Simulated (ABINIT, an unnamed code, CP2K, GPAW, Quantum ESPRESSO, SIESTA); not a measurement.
## One structure in several programs: TiP4W3 (P1, 8 atoms in the cell)

Self-consistent single point.

```xyz
8
Lattice="5.7523 0.0000 0.0000 0.0000 3.2802 0.0000 -0.0205 0.0000 6.2990" Properties=species:S:1:pos:R:3 pbc="T T T"
Ti     2.9278     1.6266     4.3903
P      3.9368     1.6269     0.4245
P      1.1087     1.6373     2.7426
P      1.7404     0.0093     5.8620
P      4.7107    -0.0129     3.5448
W      0.0056     1.6513     5.0808
W      2.8036     0.0370     1.9787
W      5.6937    -0.0151     1.1725
```

All programs got the same cell, k-point mesh and kind of occupations (in the unnamed code's words: kpoints.mp_grid.grid = 3 5 3; scf.occupations.method = gaussian; scf.occupations.width = 0.272 eV); potentials, basis and cutoffs are each program's usual ones.

```json
[
 {"code": "CP2K", "model": "PBEsol, GPW, DZVP-MOLOPT-SR-GTH basis, GTH-PBE potentials (GTH_POTENTIALS)", "pressure (GPa)": "-5.40", "largest force (eV/Å)": "0.772", "cutoff": "grid 600 Ry"},
 {"code": "Quantum ESPRESSO", "model": "PBEsol, GBRV 1.5 ultrasoft (PBESOL) pseudopotentials", "pressure (GPa)": "-6.52", "largest force (eV/Å)": "0.764", "cutoff": "50 Ry"},
 {"code": "unnamed code", "model": "PBEsol, PAW files made with PBE", "pressure (GPa)": "-6.42", "largest force (eV/Å)": "0.764", "cutoff": "default"},
 {"code": "GPAW", "model": "PBEsol, GPAW PAW datasets PBEsol (made by gpaw-setup)", "pressure (GPa)": "-6.07", "largest force (eV/Å)": "0.764", "cutoff": "800 eV"},
 {"code": "ABINIT", "model": "PBEsol, norm-conserving pseudopotentials (PseudoDojo nc-sr-04 PBEsol standard)", "pressure (GPa)": "-6.34", "largest force (eV/Å)": "0.763", "cutoff": "42 Ha"},
 {"code": "SIESTA", "model": "GGA PBEsol, numerical atomic orbitals TZP, PseudoDojo PBEsol standard norm-conserving potentials (rewritten from UPF to PSML)", "pressure (GPa)": "-7.00", "largest force (eV/Å)": "0.744", "cutoff": "grid 400 Ry"}
]
```

Size of the force on each atom (eV/Å): Sizes of forces hide their directions.

| code | Ti1 | P2 | P3 | P4 | P5 | W6 | W7 | W8 |
|---|---|---|---|---|---|---|---|---|
| CP2K | 0.651 | 0.563 | 0.329 | 0.158 | 0.772 | 0.738 | 0.746 | 0.319 |
| Quantum ESPRESSO | 0.623 | 0.538 | 0.308 | 0.155 | 0.764 | 0.668 | 0.729 | 0.359 |
| unnamed code | 0.624 | 0.548 | 0.309 | 0.156 | 0.764 | 0.672 | 0.727 | 0.354 |
| GPAW | 0.633 | 0.566 | 0.322 | 0.168 | 0.764 | 0.689 | 0.732 | 0.349 |
| ABINIT | 0.621 | 0.547 | 0.308 | 0.154 | 0.763 | 0.667 | 0.727 | 0.355 |
| SIESTA | 0.644 | 0.497 | 0.301 | 0.172 | 0.744 | 0.561 | 0.701 | 0.393 |

The spread over the programs that give each value: pressure within 1.60 GPa; largest force within 0.028 eV/Å.

The starting cell comes from a database of computed structures (which also holds hypothetical and non-ambient phases and stackings), without a prior relaxation at this level. Its atoms were displaced at random from the sites of space group no. 6. On the unnamed code's run: Spin-orbit coupling is off. Spin polarisation is off, so a magnetic state, if there is one, cannot be reached. In the base run, with a pressure of about -6 GPa the cell is away from its equilibrium volume at this level. Without a gap this mesh is coarse (it stands for a supercell whose shortest vector is 16 Å).

### Question
Why do the programs differ, and what cannot be compared?

### Answer
Differences of this kind can come from the potentials, where these differ, and from what each basis and cutoff leave unconverged. The zero of total energies and Fermi levels follows the potentials and each program's conventions, so they are not compared here. CP2K and SIESTA use small atom-centred bases, whose incompleteness enters pressures, forces and empty levels differently from a plane-wave cutoff. The unnamed code's pressure is given at a fixed set of plane waves, as the other plane-wave codes print theirs; with its correction for the finite basis it is -6.37 GPa. In the force vectors, SIESTA (by 0.129) lies more than 0.08 eV/Å from the median of the plane-wave programs.

The shared mesh is coarse (it stands for a supercell whose shortest vector is 16 Å), so the values are not converged in it.

Left out of this page: Elk and FLEUR (not drawn, or without a comparable value).

The unnamed code is a quantum-chemistry and plane-wave program.

Keys are those of the unnamed code.
